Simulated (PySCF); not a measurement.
Gas-phase reaction: SiF3 + 2 Cl ⇌ SiCl2F2 + F

Method: PySCF energies plus ideal-gas RRHO corrections (1 bar). † marks an energy on the PBE0/def2-TZVP geometry and frequencies; other levels use their own. Open shells (unrestricted): SiF3 (multiplicity 2), Cl (multiplicity 2), F (multiplicity 2); the rest are closed-shell singlets. Spin-orbit splitting is ignored; it lowers the true energy and changes the entropy of Cl, F.

PBE/def2-SVP gives ΔH°(298 K) = -294 kJ.

What do LDA/def2-TZVP†, PBE0/def2-QZVP†, M06-2X/def2-TZVP† give?

LDA/def2-TZVP†: -328 kJ; PBE0/def2-QZVP†: -300 kJ; M06-2X/def2-TZVP†: -298 kJ. For scale, ΔH°(298 K) is -294 kJ at this level, -323 kJ at ωB97M-V/def2-TZVP†, and runs from -328 to -226 kJ over the 20 levels computed († marks an energy on the PBE0/def2-TZVP geometry).
